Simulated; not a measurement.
Unnamed-code run on PtAl2 (I4mm, 3 atoms in the cell): self-consistent single point.

Level of theory: PBE, harder PAW files (source: dft) (plane waves; the unnamed code).

The change in words: lattice scaled by 0.98; basis.ecutwfc: 30.9 Ry → 46.3 Ry; hamiltonian.pseudopotentials: {kind: paw} (the program's default PAW files) → {kind: paw, source: dft}. Reference geometry:
```
CELL_PARAMETERS angstrom
      0.00000     2.96387     2.96387
      2.96387     0.00000     2.96387
      2.96387     2.96387     0.00000
ATOMIC_POSITIONS crystal
  Al 0.25000 0.25000 0.25000
  Al 0.75000 0.75000 0.75000
  Pt 0.00843 0.00843 0.99157
```

Reference input (self-consistent single point, DFT, PBE, plane waves, default PAW files): basis.ecutwfc = 30.9 Ry; kpoints.mp_grid.grid = 10 10 10; hamiltonian.xc = pbe; hamiltonian.pseudopotentials = {kind: paw} (the program's default PAW files); scf.occupations.method = gaussian; scf.occupations.width = 0.0073 Ry. This run's input differs from it in these lines:

Input for the unnamed code:
```diff
@@ -3,5 +3,5 @@
   lattice:
-    - [0.00000000, 2.96386500, 2.96386500]
-    - [2.96386500, 0.00000000, 2.96386500]
-    - [2.96386500, 2.96386500, 0.00000000]
+    - [0.00000000, 2.90458800, 2.90458800]
+    - [2.90458800, 0.00000000, 2.90458800]
+    - [2.90458800, 2.90458800, 0.00000000]
   atoms:
@@ -11,3 +11,3 @@
 basis:
-  ecutwfc: 30.9 Ry
+  ecutwfc: 46.3 Ry
 kpoints:
@@ -16,3 +16,3 @@
   xc: pbe
-  pseudopotentials: { kind: paw }
+  pseudopotentials: { kind: paw, source: dft }
 scf:
```

Output, abridged:

```
SCF iter   1: F=—  HF=-17419.454236 eV  |F-HF|=—  |Δ(HF+E_count)|=         —  Δρ=1.40e-1  dr2=1.28e1  ethr=3.10e-3  ⟨swp⟩=6.2  Hψ=11532  notcnv=0
all-band conjugate gradients solve this SCF's bands
preconditioner: auto → Kerker (q_TF=auto, 2.637 Å⁻¹)
SCF iter   2: F=—  HF=-17416.769996 eV  |F-HF|=—  |Δ(HF+E_count)|=    2.68e0  Δρ=2.71e-2  dr2=2.72e-1  ethr=3.10e-3  ⟨swp⟩=3.1  Hψ=5715  notcnv=0  defer=26
   [... lines left out ...]
SCF iter   5: F=—  HF=-17416.711799 eV  |F-HF|=—  |Δ(HF+E_count)|=   6.72e-5  Δρ=7.19e-4  dr2=3.02e-4  ethr=1.10e-5  ⟨swp⟩=2.0  Hψ=3219  notcnv=0  defer=34
SCF iter   6: F=—  HF=-17416.711923 eV  |F-HF|=—  |Δ(HF+E_count)|=   1.24e-4  Δρ=2.72e-4  dr2=2.64e-5  ethr=7.56e-7  ⟨swp⟩=2.2  Hψ=3447  notcnv=0  defer=34
SCF iter   7: F=—  HF=-17416.711950 eV  |F-HF|=—  |Δ(HF+E_count)|=   2.71e-5  Δρ=6.39e-5  dr2=1.27e-6  ethr=6.60e-8  ⟨swp⟩=2.1  Hψ=3947  notcnv=0  defer=34
SCF iter   8: F=-17416.711951 eV  HF=-17416.711951 eV  |F-HF|=4.09e-8  |Δ(HF+E_count)|=   1.38e-6  Δρ=1.41e-5  dr2=8.94e-8  ethr=2.50e-10  ⟨swp⟩=9.4  Hψ=12968  notcnv=0
SCF 1 converged in 8 iterations: F = -17416.711951 eV  dr2 = 8.94e-8
Free energy (F): -17416.711951 eV
Internal energy: -17416.706687 eV  (E = F + TS)
E sigma→0 (E₀):  -17416.709319 eV
Entropy (-TS):   -0.005264 eV (-1.755 meV/atom)
Fermi energy:    13.618556 eV
--- Forces (eV/Å), atoms counted from 1 ---
  atom   1  Al    -0.00000000     0.00000000     0.26755244
  atom   2  Al    -0.00000000     0.00000000     0.26755244
  atom   3  Pt     0.00000000     0.00000000    -0.53508115
--- Stress (GPa, compression-positive) ---
       10.747308       0.000000      -0.000000
        0.000000      10.747308       0.000000
       -0.000000       0.000000      10.622791
  P = ⅓ Tr σ = 10.7058 GPa (107.058 kbar)
  The stress holds the Pulay correction. Without it, at fixed plane waves, as pw.x and ABINIT print it: P = 8.9184 GPa
```

The run converged in 8 iterations. Against the reference run the pressure goes from 1.36 to 10.71 GPa and the largest force goes from 0.421 to 0.535 eV/Å.

The starting cell has typed, rounded lattice constants, without a prior relaxation at this level. Its lattice was rescaled by up to half a per cent. One atom was moved a little off its site on purpose. For this run, on top of that: lattice scaled by 0.98. Spin polarisation is off. The unnamed code's pressure includes its estimate of the finite-basis (Pulay) stress. Without the estimate this run gives 8.92 GPa. The cutoff lies below the one recommended for these files.
